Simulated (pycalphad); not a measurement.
An equivalent pycalphad script:

```python
from pycalphad import Database, equilibrium, calculate, variables as v
import numpy as np
db = Database('COST507.tdb')
comps = ['AL', 'ZN', 'SN', 'VA']
phases = ['BCT_A5', 'FCC_A1', 'HCP_ZN', 'LIQUID']
eq = equilibrium(db, comps, phases, {v.X('ZN'): 0.0046, v.X('SN'): 0.0073, v.T: np.arange(1100, 349, -25), v.P: 101325, v.N: 1}, output=['HM', 'SM'])
```

Computed with pycalphad from the COST 507 light-alloy database (1999), at 1 atm. The data set is of 1999 and partly superseded. Amounts are mole fractions of atoms.

Results at three of the temperatures:

```
T = 1100.00 K, P = 101325 Pa, N = 1 mol of atoms
G = -51035 J/mol, H = 34289 J/mol, S = 77.57 J/(mol K)  (SER reference)
chemical potentials (J/mol): Al -50298, Zn -110314, Sn -113400
phase             fraction      x(Al)      x(Zn)      x(Sn)
LIQUID              1.0000     0.9881     0.0046     0.0073
```

```
T = 1050.00 K, P = 101325 Pa, N = 1 mol of atoms
G = -47193 J/mol, H = 32703 J/mol, S = 76.09 J/(mol K)  (SER reference)
chemical potentials (J/mol): Al -46497, Zn -103471, Sn -105936
phase             fraction      x(Al)      x(Zn)      x(Sn)
LIQUID              1.0000     0.9881     0.0046     0.0073
```

```
T = 650.00 K, P = 101325 Pa, N = 1 mol of atoms
G = -22651 J/mol, H = 9525 J/mol, S = 49.50 J/(mol K)  (SER reference)
chemical potentials (J/mol): Al -22402, Zn -48192, Sn -40232
phase             fraction      x(Al)      x(Zn)      x(Sn)
FCC_A1              0.9923     0.9951     0.0045   0.000394
LIQUID              0.0077     0.0942     0.0138     0.8920
```

Changes of the phase set, refined by bisection:

```tsv
T (K)	phases above	phases below
927.1	liquid	fcc + liquid
499.2	fcc + liquid	bct (Sn) + fcc + liquid
499.1	bct (Sn) + fcc + liquid	bct (Sn) + fcc
```

FCC_A1 is fcc.
